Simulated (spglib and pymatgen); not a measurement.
BiS₂ structure problem

Input:

```
BiS2
1.0
    7.93551    -2.02205     0.00000
    7.93551     2.02205     0.00000
   -7.03257     0.00000     9.29369
Bi S
4 8
Direct
  0.70023   0.70023   0.59887
  0.29977   0.29977   0.40113
  0.60860   0.60860   0.89382
  0.39140   0.39140   0.10618
  0.65796   0.65796   0.34453
  0.34204   0.34204   0.65547
  0.21117   0.21117   0.84985
  0.78883   0.78883   0.15015
  0.07769   0.07769   0.03839
  0.92231   0.92231   0.96161
  0.96436   0.96436   0.55069
  0.03564   0.03564   0.44931
```

Problem. Reduce this cell to its standard setting and name the space group.

Solution. Monoclinic, point group 2/m, Pearson symbol mS24; the primitive cell holds 12 atoms. Sites, in one of the equivalent choices of origin:

Space group C2/m (No. 12); a = 15.8710 Å, b = 4.0441 Å, c = 11.6546 Å, α = 90.00°, β = 127.11°, γ = 90.00°

```
atom  site  symmetry       x       y       z
----  ----  --------  ------  ------  ------
Bi      4i         m  0.2998  0.0000  0.4011
Bi      4i         m  0.3914  0.0000  0.1062
S       4i         m  0.3420  0.0000  0.6555
S       4i         m  0.2888  0.5000  0.1502
S       4i         m  0.0777  0.0000  0.0384
S       4i         m  0.0356  0.0000  0.4493
```

The structure is the DFT-relaxed one (GGA, GGA+U or r2SCAN) of Materials Project entry mp-971673. By spglib and pymatgen, symprec 0.01 Å.
